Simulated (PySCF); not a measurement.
AlCl2, SMILES [Cl][Al+][Cl], charge +1. Heavy atoms are numbered as in [Al+:1]([Cl:2])[Cl:3].

Coordinates come from a ωB97X-D3(BJ)/def2-TZVP optimisation. The multiplicity is an assumed one; other spin states were not compared. The isomer is the one that the SMILES or the coordinates give; other isomers of the formula were not compared.

Computed with M06-2X/def2-TZVPD run with PySCF.

Mulliken values depend strongly on the basis, most of all with diffuse functions as here. ESP charges are fitted to the potential on shells at 1.4 to 2.0 van der Waals radii. Atomic charges (e), one atom of each kind:

| atom | Mulliken | meta-Löwdin | ESP fit | IAO |
|---|---|---|---|---|
| Al1 | 0.92 | 1.17 | 0.84 | [?] |
| Cl2 | 0.04 | -0.09 | 0.08 | [?] |

What belongs in the gaps? (The exact figures need the calculation; the answer reports its results.)


- Al1, IAO: 1.28
- Cl2, IAO: -0.14
